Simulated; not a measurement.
# Worked example: self-consistent single point of SiS2 (P6_3/mmc, 6 atoms in the cell) in the unnamed code

Computed with PBE (plane waves, PAW; the unnamed code).

The input file:

Input for the unnamed code:
```yaml
crystal:
  lattice:
    - [2.887171, 0.000000, 0.000000]
    - [-1.443586, 2.500364, 0.000000]
    - [0.000000, 0.000000, 11.229919]
  atoms:
    - { symbol: Si, position: [0.333333, 0.666667, 0.250000] }
    - { symbol: Si, position: [0.666667, 0.333333, 0.750000] }
    - { symbol: S, position: [0.333333, 0.666667, 0.627500] }
    - { symbol: S, position: [0.666667, 0.333333, 0.127500] }
    - { symbol: S, position: [0.666667, 0.333333, 0.372500] }
    - { symbol: S, position: [0.333333, 0.666667, 0.872500] }
kpoints:
  mp_grid:
    grid: [7, 7, 2]
hamiltonian:
  xc: pbe
  pseudopotentials:
    kind: paw
scf:
  occupations:
    method: methfessel_paxton
    width: 0.1
output:
  forces: true
  eigenvalues: true
  stress: true
```

Output, abridged:

```
WARN the atoms were moved onto the symmetric positions of the space group found under crystal.symmetry.tolerance 1.0e-5 (fractional …
WARN basis.ecutwfc = 420 eV, the default
WARN dft: RAYON_NUM_THREADS=1 ignored (pool sized by the plan → 1); use --threads N
Pseudopotentials: kind: paw
Pseudopotential: Si, paw, valence charge 4
Pseudopotential: S, paw, valence charge 6
Crystal: 6 atoms, lattice volume = 81.069 Å³
Basis set: ecut = 420 eV, 1597 PW (Γ), exchange–correlation on 40×40×160 points (8 copies of the dense FFT grid, shifted against one another)
Bands: 22, of which v1, the nominal top of the filled ones, is band 16 counted from 1 (15 counted from 0)
Symmetry: 24 space group operations
Space group: P63/mmc (ITA 194), of the structure as read, at distance tolerance 4.3e-5 Å
k-points: 16 of 98
Initial density: superposition of atomic densities (neutral atoms: chi_scale 0, normalization atom), corrected by the library's trained network
Initial wavefunctions: pseudopotential atomic-orbital guess
Eigensolver: davidson
Functional: x = pbe(κ = 0.804, μ = 0.2195149727645171), c = pbe(β = 0.06672455060314922)
SCF iter   1: F=—  HF=-4876.901143 eV  |F-HF|=—  |Δ(HF+E_count)|=         —  Δρ=8.90e-3  dr2=1.61e-1  ethr=1.77e-3  ⟨swp⟩=6.9  Hψ=2146  notcnv=0
all-band conjugate gradients solve this SCF's bands
preconditioner: auto → none
SCF iter   2: F=—  HF=-4876.872238 eV  |F-HF|=—  |Δ(HF+E_count)|=   2.89e-2  S|Δr|=    0.00e0  Δρ=4.75e-3  dr2=4.14e-2  ethr=5.02e-4  ⟨swp⟩=2.8  Hψ=708  notcnv=0  defer=22
SCF iter   3: F=—  HF=-4876.863208 eV  |F-HF|=—  |Δ(HF+E_count)|=   9.03e-3  S|Δr|=    0.00e0  Δρ=2.24e-3  dr2=1.94e-3  ethr=1.29e-4  ⟨swp⟩=2.0  Hψ=491  notcnv=0  defer=22
SCF iter   4: F=—  HF=-4876.864482 eV  |F-HF|=—  |Δ(HF+E_count)|=   1.27e-3  S|Δr|=    0.00e0  Δρ=4.22e-4  dr2=7.76e-5  ethr=6.06e-6  ⟨swp⟩=2.6  Hψ=585  notcnv=0  defer=22
SCF iter   5: F=—  HF=-4876.864639 eV  |F-HF|=—  |Δ(HF+E_count)|=   1.57e-4  S|Δr|=    0.00e0  Δρ=3.64e-5  dr2=2.90e-6  ethr=2.42e-7  ⟨swp⟩=2.0  Hψ=506  notcnv=0  defer=22
SCF iter   6: F=-4876.864638 eV  HF=-4876.864638 eV  |F-HF|=3.01e-9  |Δ(HF+E_count)|=   3.59e-7  S|Δr|=    0.00e0  Δρ=5.89e-6  dr2=1.74e-8  ethr=3.13e-10  ⟨swp⟩=8.8  Hψ=2264  notcnv=0
SCF 1 converged in 6 iterations: F = -4876.864638 eV  dr2 = 1.74e-8
SCF converged after 6 iterations
Stability not checked (fill_not_monotonic)
Free energy (F): -4876.864638 eV
Harris-Foulkes:  -4876.864638 eV  (|F-HF|=3.01e-9)
Internal energy: -4876.864162 eV  (E = F + TS)
E sigma→0 (E₀):  -4876.864519 eV
Entropy (-TS):   -0.000476 eV (-0.079 meV/atom)
Fermi energy:    11.774273 eV
--- Per-component energies (eV) ---
  E_band       = 128.583090
  E_kinetic    = 557.435143
  E_local      = -404.200741  (includes V_loc(G=0)·N_el)
  E_nonlocal   = 166.508162
  E_hartree    = 150.698879
  E_xc         = -516.165208
  E_vxc        = -466.615190  (∫ρ·V_xc dr)
  E_paw        = -3428.093067  (= ΣΔE_a)
  E_vpaw       = -25.943471  (= ΣTr[D̂ρ^β])
  E_aug_tail   = 0.000017  (compensation charges beyond the density's cutoff)
  E_ewald      = -1403.047346
  E_smearing   = -0.000476  (= −TS)
  E_closure    = -0.000000  (closes the sum)
  Σ components = -4876.864638   (vs F -4876.864638, Δ=0.00e0)
--- Forces (eV/Å), atoms counted from 1 ---
  atom   1  Si     0.00000000    -0.00000000    -0.00000000
  atom   2  Si    -0.00000000    -0.00000000     0.00000000
  atom   3  S     -0.00000000    -0.00000000    -3.06692962
  atom   4  S      0.00000000     0.00000000    -3.06692962
  atom   5  S      0.00000000     0.00000000     3.06692962
  atom   6  S     -0.00000000    -0.00000000     3.06692962
  max |Σ_I F_I| component: 4.44e-16 eV/Å
--- Stress (GPa, compression-positive) ---
       52.579541       0.000000       0.000000
       -0.000000      52.579541       0.000000
        0.000000       0.000000      40.448642
  P = ⅓ Tr σ = 48.5359 GPa (485.359 kbar)
  The stress holds the Pulay correction. Without it, at fixed plane waves, as pw.x and ABINIT print it: P = 48.5137 GPa
--- Band table (eV; the first three rows and the last of 16) ---
  k-point 0: bands = ["-7.6123", "-7.4611", "-4.7667", "-4.2681", "1.8053", "3.8255", "6.1028", "9.3827", "10.3869", "10.3869", "10.4625", "10.4625", "12.2125", "12.2125", "12.3634", "12.3634", "15.2864", "16.3399", "16.3489", "16.3489", "16.4359", "16.4387"]
  k-point 1: bands = ["-7.5406", "-7.5406", "-4.5238", "-4.5238", "2.5902", "2.5902", "7.8369", "7.8369", "10.4234", "10.4234", "10.4234", "10.4234", "12.2888", "12.2888", "12.2888", "12.2888", "16.3854", "16.3854", "16.3931", "16.3931", "16.3931", "16.3931"]
  k-point 2: bands = ["-7.1948", "-7.0447", "-4.3713", "-3.8808", "2.2018", "4.1666", "6.4726", "7.8148", "7.9037", "9.3612", "9.5971", "9.6957", "10.3241", "10.4134", "11.5806", "11.7960", "14.9339", "15.1821", "15.8560", "16.8855", "17.6239", "17.6508"]
  k-point 15: bands = ["-3.5096", "-3.5096", "-0.8751", "-0.8751", "1.4054", "1.4054", "3.3811", "3.3811", "4.3089", "4.3089", "6.1016", "6.1016", "6.3711", "6.3711", "10.0412", "10.0412", "12.7422", "12.7422", "14.0755", "14.0755", "17.6011", "17.6011"]
```

The run converged in 6 iterations.

The starting cell was generated: these elements placed on a structure prototype, without a prior relaxation; it need not be a known phase or ordering of this composition. With a pressure of about 49 GPa the cell is away from its equilibrium volume at this level. Forces in this geometry exceed 1 eV/Å. The unnamed code's pressure includes its estimate of the finite-basis (Pulay) stress. The run gives no clean gap (levels at the Fermi energy touch, overlap or are partly filled at this smearing), which alone does not show that the compound is a metal.
